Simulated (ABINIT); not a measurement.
**Beyond one shot: MgS (Niningerite)**

Aim: iterate the self-energy on MgS (Niningerite) and follow the gap from cycle to cycle.

Main program and level: ABINIT 10.8.3; LDA and many-body steps on it, plane waves.

### Step 1. Set-up

It takes space group Fm-3m (No. 225, cubic). Conventional cell: a = 5.203 Å, b = 5.203 Å, c = 5.203 Å, α = 90.00°, β = 90.00°, γ = 90.00°. Nearest to Mg lie 6 S at 2.60 Å. Nearest to S lie 6 Mg at 2.60 Å. Farther neighbours and most contacts between anions are not listed.

As a file:

```cif
data_structure
_symmetry_space_group_name_H-M 'P 1'
_symmetry_Int_Tables_number 1
_cell_length_a 3.6793
_cell_length_b 3.6793
_cell_length_c 3.6793
_cell_angle_alpha 60.000
_cell_angle_beta 60.000
_cell_angle_gamma 60.000
_cell_volume 35.22
loop_
_atom_site_label
_atom_site_type_symbol
_atom_site_fract_x
_atom_site_fract_y
_atom_site_fract_z
_atom_site_occupancy
Mg1 Mg 0.00000 0.00000 0.00000 1
S2 S 0.50000 0.50000 0.50000 1
```

The cell and positions come from the Crystallography Open Database and are kept as given unless a step says otherwise.

### Step 2. Empty states on the mesh, 4×4×4 mesh, 54 bands

This step: ABINIT 10.8.3; DFT, LDA, plane waves, norm-conserving pseudopotentials.

The sums over transitions need many empty states on a uniform mesh; this step solves for them.

run.abi reads:

```
acell 3*1.0 Angstrom
rprim 
  0.000000000000 2.601650000000 2.601650000000
  2.601650000000 0.000000000000 2.601650000000
  2.601650000000 2.601650000000 0.000000000000
ntypat 2
znucl 12 16
natom 2
typat 1 2
xred 
  0.000000000000 0.000000000000 0.000000000000
  0.500000000000 0.500000000000 0.500000000000
pp_dirpath "pseudos"
pseudos "Mg.upf, S.upf"
ecut 38
ngkpt 4 4 4
nshiftk 1
shiftk 0 0 0
kptopt 1
chksymbreak 0
iscf -2
irdden 1
istwfk *1
nband 54
nbdbuf 4
tolwfr 1e-09
nstep 60
prtvol 0
indata_prefix "in"
outdata_prefix "out"
tmpdata_prefix "tmp"
```

Run with:

```bash
OMP_NUM_THREADS=1 mpirun -n 4 abinit run.abi > log
```

Numbers of over 12 decimals in the logs are rounded to 6 here.

The log of the run:

```text
.Version 10.8.3 of ABINIT. v10.8.2 released Aug 2026.

 Symmetries : space group Fm -3 m (#225); Bravais cF (face-center cubic)
[... echo of the input left out ...]
== DATASET  1 ==================================================================
-   mpi_nproc: 4, omp_nthreads: 1 (-1 if OMP is not activated)

--- !DatasetInfo
iteration_state: {dtset: 1, }
dimensions: {natom: 2, nkpt: 8, mband: 54, nsppol: 1, nspinor: 1, nspden: 1, mpw: 2698, }
cutoff_energies: {ecut:  38.0, pawecutdg:  -1.0, }
[...]
1.66779    1.66779    1.66779    1.73049    1.88175    1.88175    1.88175    2.00131
   2.00131    2.00131    2.01180    2.01180    2.01180    2.06964    2.07126    2.07126
   2.07126    2.10322    2.10322    2.10322    2.17275    2.19204
 prteigrs : prtvol=0 or 1, do not print more k-points.

== END DATASET(S) ==============================================================
================================================================================

 -outvars: echo values of variables after computation  --------
            nband          54
             nkpt           8
          spgroup         225
 [... the other variables as echoed above ...]

 Calculation completed.
```

The job ended after 6.2 s (4 MPI ranks of Arm Neoverse V2, shared host; peak memory 0.28 GiB; 24 s of CPU time).

This step gave:

```yaml
gap: 2.559 eV
k_of_the_valence_top: 0, 0, 0
k_of_the_conduction_bottom: 0.5, 0.5, 0
least_direct_gap: 3.476 eV
k_points_computed: 8
lowest_point_of_the_top_converged_band_above_the_valence_top: 53.1076 eV
```

On this mesh the gap is 2.559 eV.

The density comes from a self-consistent run that is not shown.

### Step 3. Screening, 4×4×4 mesh, 50 bands, screening to 130.6 eV

The RPA dielectric matrix is built and inverted for each q.

This step: RPA screening on LDA, plane waves, norm-conserving pseudopotentials.

Changes to run.abi since step 2:

```diff
@@ -20,10 +20,11 @@
 chksymbreak 0
-iscf -2
-irdden 1
 istwfk *1
-nband 54
-nbdbuf 4
-tolwfr 1e-09
-nstep 60
-prtvol 0
+occopt 1
+irdwfk 1
+optdriver 3
+nband 50
+ecuteps 4.8
+inclvkb 2
+awtr 1
+symchi 1
 indata_prefix "in"
```

The log of the run:

```text
.Version 10.8.3 of ABINIT. v10.8.2 released Aug 2026.

 Symmetries : space group Fm -3 m (#225); Bravais cF (face-center cubic)
[... echo of the input left out ...]
== DATASET  1 ==================================================================
-   mpi_nproc: 4, omp_nthreads: 1 (-1 if OMP is not activated)

--- !DatasetInfo
iteration_state: {dtset: 1, }
dimensions: {natom: 2, nkpt: 8, mband: 50, nsppol: 1, nspinor: 1, nspden: 1, mpw: 2698, }
cutoff_energies: {ecut:  38.0, pawecutdg:  -1.0, }
electrons: {nelect:   1.60000000E+01, charge:   0.00000000E+00, occopt:   1.00000000E+00, tsmear:   1.00000000E-02, }

 SCREENING: Calculation of the susceptibility and dielectric matrices

 Based on a program developped by R.W. Godby, V. Olevano, G. Onida, and L. Reining.
 Incorporated in ABINIT by V. Olevano, G.-M. Rignanese, and M. Torrent.
.Using double precision arithmetic ; gwpc =  8

[... cell and pseudopotentials left out ...]
--------------------------------------------------------------------------------

 ==== K-mesh for the wavefunctions ====
 Number of points in the irreducible wedge :     8
[... list of points left out ...]
 Together with 48 symmetry operations and time-reversal symmetry
 yields    64 points in the full Brillouin Zone.

 ==== Q-mesh for the screening function ====
 Number of points in the irreducible wedge :     8
[... list of points left out ...]
 Together with 48 symmetry operations and time-reversal symmetry
 yields    64 points in the full Brillouin Zone.

 setmesh: FFT mesh size selected  =    25x   25x   25
          total number of points  =        15625

 vcoul_init : cutoff-mode = AUXILIARY_FUNCTION
 q-points for optical limit:   1
     1)      0.000010    0.000020    0.000030

- screening: taking advantage of time-reversal symmetry
- Maximum band index for partially occupied states nbvw = 8
- Remaining bands to be divided among processors   nbcw = 42
- Number of bands treated by each node ~10

 Number of electrons calculated from density =   16.0000; Expected =   16.0000
 average of density, n =  0.067320
 r_s =    1.5249
 omega_plasma =   25.0282 [eV]

 calculating chi0 at frequencies [eV] :
  1    0.000000E+00    0.000000E+00
  2    0.000000E+00    2.502816E+01

--------------------------------------------------------------------------------
  q-point number  1        q = ( 0.000000, 0.000000, 0.000000) [r.l.u.]
--------------------------------------------------------------------------------
[... chi0 elements left out ...]
 For q-point:  0.000010 0.000020 0.000030
  dielectric constant =   6.5567
  dielectric constant without local fields =   7.5474

  Average fulfillment of the sum rule on Im[epsilon] for q-point    1 :     48.60  [%]
[... wings left out ...]
  q-point number  2        q = ( 0.250000, 0.000000, 0.000000) [r.l.u.]
--------------------------------------------------------------------------------
[... chi0 elements left out ...]
  Average fulfillment of the sum rule on Im[epsilon] for q-point    2 :     58.78  [%]

 [... 6 further q-points ...]
```

It took 4.6 s on 4 MPI ranks; peak memory 0.49 GiB; 18 s of CPU time.

This step gave:

```
ε∞ with local fields, on this mesh, along the program's q direction : 6.557
the same without local fields                                       : 7.547
plasma frequency                                                    : 25.03 eV
plane waves in the screening matrix                                 : 113
```

Local fields lower ε∞ by 13 %. On a Γ-centred mesh this coarse the value itself is usually too large, while a short band sum pulls it down.

### Step 4. G0W0

The self-energy is evaluated for the states that the input lists, and the levels follow from it, in one-shot runs by the linearised quasiparticle equation.

This step: G0W0 on LDA, plane waves, norm-conserving pseudopotentials.

Changes to run.abi since step 3:

```diff
@@ -23,8 +23,17 @@
 irdwfk 1
-optdriver 3
+optdriver 4
 nband 50
+gwcalctyp 0
+ecutsigx 38
+symsigma 1
+nkptgw 2
+kptgw 
+  0.0000000000 0.0000000000 0.0000000000
+  0.5000000000 0.5000000000 0.0000000000
+bdgw 
+  6 12
+  7 10
 ecuteps 4.8
-inclvkb 2
-awtr 1
-symchi 1
+irdscr 1
+ppmodel 1
 indata_prefix "in"
```

The log of the run:

```text
.Version 10.8.3 of ABINIT. v10.8.2 released Aug 2026.

 Symmetries : space group Fm -3 m (#225); Bravais cF (face-center cubic)
[... echo of the input left out ...]
== DATASET  1 ==================================================================
-   mpi_nproc: 4, omp_nthreads: 1 (-1 if OMP is not activated)

--- !DatasetInfo
iteration_state: {dtset: 1, }
dimensions: {natom: 2, nkpt: 8, mband: 50, nsppol: 1, nspinor: 1, nspden: 1, mpw: 2698, }
cutoff_energies: {ecut:  38.0, pawecutdg:  -1.0, }
electrons: {nelect:   1.60000000E+01, charge:   0.00000000E+00, occopt:   1.00000000E+00, tsmear:   1.00000000E-02, }

 SIGMA: Calculation of the GW corrections

 Based on a program developped by R.W. Godby, V. Olevano, G. Onida, and L. Reining.
 Incorporated in ABINIT by V. Olevano, G.-M. Rignanese, and M. Torrent.
.Using double precision arithmetic ; gwpc =  8

[... cell and pseudopotentials left out ...]
--------------------------------------------------------------------------------

 ==== K-mesh for the wavefunctions ====
 Number of points in the irreducible wedge :     8
[... list of points left out ...]
 Together with 48 symmetry operations and time-reversal symmetry
 yields    64 points in the full Brillouin Zone.

 ==== Q-mesh for screening function ====
 Number of points in the irreducible wedge :     8
[... list of points left out ...]
 Together with 48 symmetry operations and time-reversal symmetry
 yields    64 points in the full Brillouin Zone.

 vcoul_init : cutoff-mode = AUXILIARY_FUNCTION
 q-points for optical limit:   1
     1)      0.000010    0.000020    0.000030
 setmesh: FFT mesh size selected  =    40x   40x   40
          total number of points  =        64000

 Number of electrons calculated from density =   16.0000; Expected =   16.0000
 average of density, n =  0.067320
 r_s =    1.5249
 omega_plasma =   25.0282 [eV]

 === KS Band Gaps ===
  >>>> For spin  1
   Minimum direct gap =   3.4763 [eV], located at k-point      :   0.0000  0.0000  0.0000
   Fundamental gap    =   2.5588 [eV], Top of valence bands at :   0.0000  0.0000  0.0000
                                       Bottom of conduction at :   0.5000  0.5000  0.0000
 SIGMA fundamental parameters:
 PLASMON POLE MODEL  1
 number of plane-waves for SigmaX                 2685
 number of plane-waves for SigmaC and W            113
 number of plane-waves for wavefunctions          2685
 number of bands                                    50
 number of independent spin polarizations            1
 number of spinorial components                      1
 number of k-points in IBZ                           8
 number of q-points in IBZ                           8
 number of symmetry operations                      48
 number of k-points in BZ                           64
 number of q-points in BZ                           64
 number of frequencies for dSigma/dE                 9
 frequency step for dSigma/dE [eV]                0.25
 number of omega for Sigma on real axis              0
 max omega for Sigma on real axis  [eV]           0.00
 zcut for avoiding poles [eV]                     0.10

 EPSILON^-1 parameters (SCR file):
 dimension of the eps^-1 matrix on file            113
 dimension of the eps^-1 matrix used               113
 number of plane-waves for wavefunctions          2685
 number of bands                                    50
 number of q-points in IBZ                           8
 number of frequencies                               2
 number of real frequencies                          1
 number of imag frequencies                          1

 matrix elements of self-energy operator (all in [eV])

 Perturbative Calculation

--- !SelfEnergy_ee
iteration_state: {dtset: 1, }
kpoint     : [   0.000,    0.000,    0.000, ]
spin       : 1
KS_gap     :    3.476
QP_gap     :    5.110
Delta_QP_KS:    1.634
data: !SigmaeeData |
     Band     E0 <VxcDFT>   SigX SigC(E0)      Z dSigC/dE  Sig(E)    E-E0       E
        6   4.124 -13.284 -16.382   2.093   0.784  -0.276 -14.072  -0.787   3.337
        7   4.124 -13.284 -16.382   2.093   0.784  -0.276 -14.072  -0.787   3.337
        8   4.124 -13.284 -16.382   2.093   0.784  -0.276 -14.072  -0.787   3.337
        9   7.600 -11.356  -6.443  -3.867   0.809  -0.236 -10.510   0.846   8.447
       10  11.957  -9.766  -4.442  -4.160   0.812  -0.232  -8.821   0.945  12.902
       11  11.957  -9.766  -4.442  -4.160   0.812  -0.232  -8.821   0.945  12.902
       12  11.957  -9.766  -4.442  -4.160   0.812  -0.232  -8.821   0.945  12.902

--- !SelfEnergy_ee
iteration_state: {dtset: 1, }
kpoint     : [   0.500,    0.500,    0.000, ]
spin       : 1
KS_gap     :    4.261
QP_gap     :    6.069
Delta_QP_KS:    1.809
data: !SigmaeeData |
     Band     E0 <VxcDFT>   SigX SigC(E0)      Z dSigC/dE  Sig(E)    E-E0       E
        7   2.422 -12.459 -16.032   2.462   0.779  -0.284 -13.324  -0.865   1.557
        8   2.422 -12.459 -16.032   2.462   0.779  -0.284 -13.324  -0.865   1.557
        9   6.683 -10.852  -6.192  -3.505   0.817  -0.223  -9.908   0.944   7.627
       10   8.392  -8.957  -4.414  -3.657   0.821  -0.217  -8.229   0.728   9.119

== END DATASET(S) ==============================================================
================================================================================

 -outvars: echo values of variables after computation  --------
           etotal      0.0000000000E+00
            nband          50
             nkpt           8
          spgroup         225
 [... the other variables as echoed above ...]

 Calculation completed.
```

Elapsed: 2.8 s, on 4 MPI ranks; peak memory 0.16 GiB.

Numbers from this step:

```
G0W0 gap on the points computed              : 4.290 eV
starting gap on the mesh                     : 2.559 eV
k of the valence top                         : 0, 0, 0
k of the conduction bottom                   : 0.5, 0.5, 0
Z at the valence top                         : 0.784
Z at the conduction bottom                   : 0.817
least direct G0W0 gap on the computed points : 5.110 eV
```

The gap on the mesh goes from 2.56 eV to 4.29 eV, a correction of +1.73 eV.

### Step 5. evGW0, cycle 1

This step: evGW0 on LDA, plane waves, norm-conserving pseudopotentials.

Changes to run.abi since step 4:

```diff
@@ -25,12 +25,24 @@
 nband 50
-gwcalctyp 0
+gwcalctyp 10
 ecutsigx 38
 symsigma 1
-nkptgw 2
+nkptgw 8
 kptgw 
   0.0000000000 0.0000000000 0.0000000000
+  0.2500000000 0.0000000000 0.0000000000
+  0.5000000000 0.0000000000 0.0000000000
+  0.2500000000 0.2500000000 0.0000000000
+  0.5000000000 0.2500000000 0.0000000000
+  -0.2500000000 0.2500000000 0.0000000000
   0.5000000000 0.5000000000 0.0000000000
+  -0.2500000000 0.5000000000 0.2500000000
 bdgw 
-  6 12
-  7 10
+  1 22
+  1 22
+  1 22
+  1 22
+  1 22
+  1 22
+  1 22
+  1 22
 ecuteps 4.8
```

The log of the run:

```text
.Version 10.8.3 of ABINIT. v10.8.2 released Aug 2026.

 Symmetries : space group Fm -3 m (#225); Bravais cF (face-center cubic)
[... echo of the input left out ...]
== DATASET  1 ==================================================================
-   mpi_nproc: 4, omp_nthreads: 1 (-1 if OMP is not activated)

--- !DatasetInfo
iteration_state: {dtset: 1, }
dimensions: {natom: 2, nkpt: 8, mband: 50, nsppol: 1, nspinor: 1, nspden: 1, mpw: 2698, }
cutoff_energies: {ecut:  38.0, pawecutdg:  -1.0, }
electrons: {nelect:   1.60000000E+01, charge:   0.00000000E+00, occopt:   1.00000000E+00, tsmear:   1.00000000E-02, }

 SIGMA: Calculation of the GW corrections

 Based on a program developped by R.W. Godby, V. Olevano, G. Onida, and L. Reining.
 Incorporated in ABINIT by V. Olevano, G.-M. Rignanese, and M. Torrent.
.Using double precision arithmetic ; gwpc =  8

[... cell and pseudopotentials left out ...]
--------------------------------------------------------------------------------

 ==== K-mesh for the wavefunctions ====
 Number of points in the irreducible wedge :     8
[... list of points left out ...]
 Together with 48 symmetry operations and time-reversal symmetry
 yields    64 points in the full Brillouin Zone.

 ==== Q-mesh for screening function ====
 Number of points in the irreducible wedge :     8
[... list of points left out ...]
 Together with 48 symmetry operations and time-reversal symmetry
 yields    64 points in the full Brillouin Zone.

 vcoul_init : cutoff-mode = AUXILIARY_FUNCTION
 q-points for optical limit:   1
     1)      0.000010    0.000020    0.000030
 setmesh: FFT mesh size selected  =    40x   40x   40
          total number of points  =        64000

 Number of electrons calculated from density =   16.0000; Expected =   16.0000
[...]
QP_gap     :    6.069
Delta_QP_KS:    1.809
data: !SigmaeeData |
     Band     E_DFT   <VxcDFT>   E(N-1)  <Hhartree>   SigX  SigC[E(N-1)]    Z     dSigC/dE  Sig[E(N)]  DeltaE  E(N)_pert E(N)_diago
[...]
--- !SelfEnergy_ee
iteration_state: {dtset: 1, }
kpoint     : [  -0.250,    0.500,    0.250, ]
spin       : 1
KS_gap     :    7.489
QP_gap     :    9.213
Delta_QP_KS:    1.724
data: !SigmaeeData |
     Band     E_DFT   <VxcDFT>   E(N-1)  <Hhartree>   SigX  SigC[E(N-1)]    Z     dSigC/dE  Sig[E(N)]  DeltaE  E(N)_pert E(N)_diago
[...]
21    27.950   -10.743    27.950    38.692    -2.912    -8.026     0.472    -1.117   -10.835    -0.092    27.857    27.754
       22    27.950   -10.743    27.950    38.692    -2.912    -8.026     0.472    -1.117   -10.835    -0.092    27.857    27.754

 New Fermi energy :        2.013241E-01 Ha ,    5.478308E+00 eV
 New Exchange energy :    -9.677235E+00 Ha ,   -2.633310E+02 eV

 === QP Band Gaps ===
  >>>> For spin  1
   Minimum direct gap =   5.5273 [eV], located at k-point      :   0.0000  0.0000  0.0000
   Fundamental gap    =   4.7183 [eV], Top of valence bands at :   0.0000  0.0000  0.0000
                                       Bottom of conduction at :   0.5000  0.5000  0.0000

 writing QP data on file : out_QPS

 Convergence of QP corrections
 >>>>> For spin  1 <<<<<
.  kptgw no:  1; Maximum DeltaE = ( 210.413 -57.377) for band index:  1
.  kptgw no:  2; Maximum DeltaE = ( 205.859 -56.308) for band index:  1
.  kptgw no:  3; Maximum DeltaE = ( 250.312 -68.445) for band index:  1
[...]
.  kptgw no:  7; Maximum DeltaE = ( 223.965 -61.423) for band index:  1
.  kptgw no:  8; Maximum DeltaE = ( 232.926 -63.787) for band index:  1

== END DATASET(S) ==============================================================
================================================================================

 -outvars: echo values of variables after computation  --------
           etotal      0.0000000000E+00
            nband          50
             nkpt           8
          spgroup         225
 [... the other variables as echoed above ...]

 Calculation completed.
```

Elapsed: 31 s, on 4 MPI ranks; peak memory 1.1 GiB; 2.1 min of CPU time.

Numbers from this step:

```
quasiparticle gap on the mesh                         : 4.718 eV
gap of the density functional on the mesh             : 2.559 eV
k of the valence top                                  : 0, 0, 0
k of the conduction bottom                            : 0.5, 0.5, 0
Z at the valence top                                  : 0.784
Z at the conduction bottom                            : 0.817
least direct quasiparticle gap on the computed points : 5.527 eV
```

Against G0W0 in ABINIT (4×4×4 mesh, 50 bands, screening to 130.6 eV, Godby-Needs plasmon pole), the gap moves by +0.428 eV. This first cycle still uses the starting levels and takes the full correction.

### Step 6. evGW0, cycle 2

The corrected levels of the last cycle go back in.

Changes to run.abi since step 5:

```diff
@@ -50,2 +50,3 @@
 ppmodel 1
+irdqps 1
 indata_prefix "in"
```

The log of the run:

```text
.Version 10.8.3 of ABINIT. v10.8.2 released Aug 2026.

 Symmetries : space group Fm -3 m (#225); Bravais cF (face-center cubic)
[... echo of the input left out ...]
== DATASET  1 ==================================================================
-   mpi_nproc: 4, omp_nthreads: 1 (-1 if OMP is not activated)

--- !DatasetInfo
iteration_state: {dtset: 1, }
dimensions: {natom: 2, nkpt: 8, mband: 50, nsppol: 1, nspinor: 1, nspden: 1, mpw: 2698, }
cutoff_energies: {ecut:  38.0, pawecutdg:  -1.0, }
[...]
.  kptgw no:  3; Maximum DeltaE = (  -0.815   0.704) for band index:  1
[...]
.  kptgw no:  7; Maximum DeltaE = (  -0.848   0.739) for band index:  1
.  kptgw no:  8; Maximum DeltaE = (  -0.833   0.680) for band index:  1

== END DATASET(S) ==============================================================
================================================================================

 -outvars: echo values of variables after computation  --------
           etotal      0.0000000000E+00
            nband          50
             nkpt           8
          spgroup         225
 [... the other variables as echoed above ...]

 Calculation completed.
```

It took 32 s on 4 MPI ranks; peak memory 1.3 GiB.

This step gave:

```yaml
quasiparticle_gap_on_the_mesh: 4.507 eV
gap_of_the_density_functional_on_the_mesh: 2.559 eV
k_of_the_valence_top: 0, 0, 0
k_of_the_conduction_bottom: 0.5, 0.5, 0
least_direct_quasiparticle_gap_on_the_computed_points: 5.336 eV
```

Against the cycle before, the gap moves by −0.211 eV.

[end of part 1 of 3]

[Paths, hosts, dates, memory and timing lines, banners, echoed tables and standing remarks are left out of the program output.]

[Logs are printed without paths, hosts, clocks, repeated set-up lines and the standing remarks that a program may print on its own settings, such as how far it seeks lower states.]

[Runs of the session that timed out or met a known fault of the program may be left out.]

[Hosts, paths, dates, database ids (printed as entryN), source tags and the programs' standing remarks are cut or masked in the printed files.]

[G0W0 gaps are taken among the corrected bands and points alone; a level outside them can change the order at an edge.]

[Where the unnamed code stands beside ABINIT at settings called matched, ABINIT's density can come from a denser mesh and the files from another edition; pairs whose starting gaps differed by over 0.03 eV were left out, so agreement reads better than it is.]
